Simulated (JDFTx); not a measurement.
An input for a modified build of JDFTx (YPb3(100), CANDLE, water, 0.5 M NaF; bohr, hartree) and the course of its log:

```
lattice \
  9.1886987947 0.0000000000 0.0000000000 \
  0.0000000000 9.1886987947 0.0000000000 \
  0.0000000000 0.0000000000 39.4952760047
coords-type Lattice
ion Pb 0.5000000000 0.5000000000 -0.1242959708 0
ion Pb 0.5000000000 0.0000000000 0.0000000000 0
ion Pb 0.0000000000 0.5000000000 0.0000000000 0
ion Pb 0.5000000000 0.5000000000 0.1242959708 0
ion Y 0.0000000000 0.0000000000 -0.1028030476 0
ion Y 0.0000000000 0.0000000000 0.1028030476 0
ion-species pseudo/pb_pbe_v1.upf
ion-species pseudo/y_pbe_v1.4.upf
elec-cutoff 20 100
elec-ex-corr gga-PBE
coulomb-interaction Slab 001
coulomb-truncation-embed 0 0 0
kpoint-folding 4 4 1
elec-smearing Fermi 0.01
elec-n-bands 52
target-mu -0.069456
electronic-scf nIterations 100 energyDiffThreshold 1e-07
fluid LinearPCM
pcm-variant CANDLE
fluid-solvent H2O
fluid-cation Na+ 0.5
fluid-anion F- 0.5
fluid-minimize nIterations 400 knormThreshold 1e-12
wavefunction read f0.wfns
elec-initial-eigenvals f0.eigenvals
elec-initial-fillings read f0.fillings
fluid-initial-state f0.fluidState
dump-name f0_u0.$VAR
dump End State Ecomponents EigStats BandEigs Forces ElecDensity IonicPositions Fillings Kpoints Dtot FluidDebug BoundCharge FluidDensity
```

```
[one cycle in 5 is shown, and the last three; fluid-solver lines are left out]
	FillingsUpdate:  mu: -0.069456000  nElectrons: 81.721315
SCF: Cycle:  0   G: -314.916056921815652   dG: +6.642e-01   |Residual|: 1.139e-01   |deigs|: 4.453e-06
	FillingsUpdate:  mu: -0.069456000  nElectrons: 80.958598
SCF: Cycle:  5   G: -315.196728541234904   dG: +3.374e-01   |Residual|: 8.731e-02   |deigs|: 1.525e-02
	FillingsUpdate:  mu: -0.069456000  nElectrons: 79.950192
SCF: Cycle: 10   G: -315.432327894638547   dG: -1.621e-01   |Residual|: 6.100e-02   |deigs|: 6.493e-03
	FillingsUpdate:  mu: -0.069456000  nElectrons: 76.853506
SCF: Cycle: 15   G: -315.368408007647872   dG: +1.781e-01   |Residual|: 5.069e-02   |deigs|: 7.613e-03
	FillingsUpdate:  mu: -0.069456000  nElectrons: 78.284232
SCF: Cycle: 20   G: -315.583307308570284   dG: -5.113e-03   |Residual|: 1.942e-02   |deigs|: 2.002e-03
	FillingsUpdate:  mu: -0.069456000  nElectrons: 78.399626
SCF: Cycle: 25   G: -315.586577199603823   dG: +1.076e-03   |Residual|: 1.640e-02   |deigs|: 6.846e-04
	FillingsUpdate:  mu: -0.069456000  nElectrons: 79.619336
SCF: Cycle: 30   G: -315.484626441615433   dG: -6.763e-02   |Residual|: 5.445e-02   |deigs|: 3.834e-03
	FillingsUpdate:  mu: -0.069456000  nElectrons: 79.243829
SCF: Cycle: 35   G: -315.556708552916120   dG: -3.013e-01   |Residual|: 3.607e-02   |deigs|: 1.512e-02
	FillingsUpdate:  mu: -0.069456000  nElectrons: 79.714255
SCF: Cycle: 40   G: -315.495326123215932   dG: -2.818e-02   |Residual|: 4.956e-02   |deigs|: 1.633e-03
	FillingsUpdate:  mu: -0.069456000  nElectrons: 78.879639
SCF: Cycle: 45   G: -315.575771842434449   dG: +6.058e-03   |Residual|: 2.460e-02   |deigs|: 2.024e-03
	FillingsUpdate:  mu: -0.069456000  nElectrons: 80.061904
SCF: Cycle: 50   G: -315.438415049296680   dG: +1.799e-02   |Residual|: 6.077e-02   |deigs|: 1.627e-03
	FillingsUpdate:  mu: -0.069456000  nElectrons: 80.151658
SCF: Cycle: 55   G: -315.465910926784204   dG: +3.880e-02   |Residual|: 5.578e-02   |deigs|: 2.218e-03
	FillingsUpdate:  mu: -0.069456000  nElectrons: 79.990702
SCF: Cycle: 60   G: -315.450758845178427   dG: -1.624e-02   |Residual|: 5.833e-02   |deigs|: 1.722e-03
	FillingsUpdate:  mu: -0.069456000  nElectrons: 79.633179
SCF: Cycle: 65   G: -315.484470335056301   dG: +1.794e-02   |Residual|: 5.142e-02   |deigs|: 1.648e-03
	FillingsUpdate:  mu: -0.069456000  nElectrons: 81.160018
SCF: Cycle: 70   G: -315.251622450267178   dG: +4.358e-02   |Residual|: 8.074e-02   |deigs|: 1.509e-03
	FillingsUpdate:  mu: -0.069456000  nElectrons: 78.911335
SCF: Cycle: 75   G: -315.518377637914000   dG: +2.286e-02   |Residual|: 4.143e-02   |deigs|: 2.969e-03
	FillingsUpdate:  mu: -0.069456000  nElectrons: 78.609271
SCF: Cycle: 80   G: -315.538249959376060   dG: -1.246e-02   |Residual|: 3.430e-02   |deigs|: 2.184e-03
	FillingsUpdate:  mu: -0.069456000  nElectrons: 79.227610
SCF: Cycle: 85   G: -315.498226624764868   dG: -1.614e-02   |Residual|: 4.951e-02   |deigs|: 6.237e-03
	FillingsUpdate:  mu: -0.069456000  nElectrons: 80.677942
SCF: Cycle: 90   G: -315.523041243124794   dG: -1.215e-01   |Residual|: 4.735e-02   |deigs|: 6.199e-03
	FillingsUpdate:  mu: -0.069456000  nElectrons: 79.732410
SCF: Cycle: 95   G: -315.367448636838617   dG: -7.715e-03   |Residual|: 7.017e-02   |deigs|: 8.966e-04
	FillingsUpdate:  mu: -0.069456000  nElectrons: 79.932769
SCF: Cycle: 97   G: -315.382104912859518   dG: -2.220e-02   |Residual|: 6.797e-02   |deigs|: 2.452e-03
	FillingsUpdate:  mu: -0.069456000  nElectrons: 80.144414
SCF: Cycle: 98   G: -315.311554178243341   dG: +7.055e-02   |Residual|: 7.801e-02   |deigs|: 2.877e-03
	FillingsUpdate:  mu: -0.069456000  nElectrons: 80.036698
SCF: Cycle: 99   G: -315.345629913793573   dG: -3.408e-02   |Residual|: 7.359e-02   |deigs|: 1.427e-03
SCF: None of the convergence criteria satisfied after 100 iterations.
IonicMinimize: Iter:   0  G: -315.345629913793573  |grad|_K:  0.000e+00
IonicMinimize: Converged (|grad|_K<1.000000e-04).
```

This run gave no converged result. The electronic loop ended without meeting its threshold, so the last energy, electron count and forces aren't results.
